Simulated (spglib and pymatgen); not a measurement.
**Co(BW)2: a form to analyse**

```
CELL_PARAMETERS angstrom
     -1.58529     2.27201     3.53504
      1.58529    -2.27201     3.53504
      1.58529     2.27201    -3.53504
ATOMIC_POSITIONS crystal
  Co 0.00000 0.00000 0.00000
  B  0.70706 0.50000 0.20706
  B  0.29294 0.50000 0.79294
  W  0.70110 0.20110 0.50000
  W  0.29890 0.79890 0.50000
```

Task: Compute the reciprocal basis b1, b2, b3 (a_i·b_j = 2π δ_ij).

Result: rows in 1/Å:
```
0.0000  1.3827  0.8887
1.9817  0.0000  0.8887
1.9817  1.3827  0.0000
```

Zone volume 4.870 Å⁻³.

Task: Reduce the Γ-centred 9×9×9 Monkhorst–Pack mesh by symmetry and time reversal: how many points are left?

Result: 125 of 729.

Coordinates from mp-7573 of the Materials Project (computed, not measured). Analysis: spglib and pymatgen, 0.01 Å.
